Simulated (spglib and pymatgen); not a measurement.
Simulated powder pattern, Cu Kα1, λ = 1.54056 Å (kinematic, ideal powder, no thermal factors, no anomalous dispersion; the 14 strongest lines at most, above 1 %, up to 2θ = 90°):

| 2θ (°) | I/Imax (%) |
|---|---|
| 21.62 | 35 |
| 22.43 | 15 |
| 22.48 | 12 |
| 31.35 | 100 |
| 31.37 | 50 |
| 31.96 | 34 |
| 35.82 | 17 |
| 35.89 | 16 |
| 37.38 | 30 |
| 38.94 | 29 |
| 49.98 | 19 |
| 51.16 | 18 |
| 61.66 | 20 |
| 63.68 | 13 |

**Question.** Pick the candidate that matches the pattern.
A. AlNi, Pm-3m (No. 221), a = b = c = 2.8597 Å, α = β = γ = 90.00°
B. SrAl2, Imma (No. 74), a = 4.8080 Å, b = 7.9219 Å, c = 7.9053 Å, α = β = γ = 90.00°
C. Sr5Al9, R-3m, hexagonal axes (No. 166), a = b = 5.8538 Å, c = 35.6239 Å, α = β = 90.00°, γ = 120.00°
D. SrI2, Pnma (No. 62), a = 12.5362 Å, b = 5.0155 Å, c = 8.5010 Å, α = β = γ = 90.00°

**Answer.** B, SrAl2, Imma (No. 74), a = 4.8080 Å, b = 7.9219 Å, c = 7.9053 Å, α = β = γ = 90.00°

Other candidates: AlNi, DFT-relaxed, Materials Project mp-1487; SrI2, DFT-relaxed, Materials Project mp-568284; Sr5Al9, DFT-relaxed, Materials Project mp-1109.

Structure: Materials Project mp-22318, relaxed with DFT. Worked out with spglib and pymatgen to 0.01 Å.
